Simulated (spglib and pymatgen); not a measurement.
# MnIr$_{3}$ in P6₃/mmc

Space group P6₃/mmc (No. 194); a = b = 5.4708 Å, c = 4.3291 Å, α = β = 90.00°, γ = 120.00°

| atom | site | symmetry | x | y | z |
|---|---|---|---|---|---|
| Mn | 2d | -6m2 | 0.6667 | 0.3333 | 0.2500 |
| Ir | 6h | mm2 | 0.1682 | 0.3363 | 0.2500 |

Task: Do the factor-group analysis of the Γ-point phonons.

Result: Point group 6/mmm, 8 atoms in the primitive cell, 24 modes. Γ = A1g + A2g + 2B1g + E1g + 3E2g + 2A2u + B1u + B2u + 3E1u + E2u. Acoustic: A2u + E1u. IR active: A2u + 2E1u. Raman active: A1g + E1g + 3E2g. Silent: A2g + 2B1g + B1u + B2u + E2u. (Labels as in phonopy's character tables, standard setting.)

The structure is the DFT-relaxed one (GGA, GGA+U or r2SCAN) of Materials Project entry mp-865022. Worked out with spglib and pymatgen to 0.01 Å.
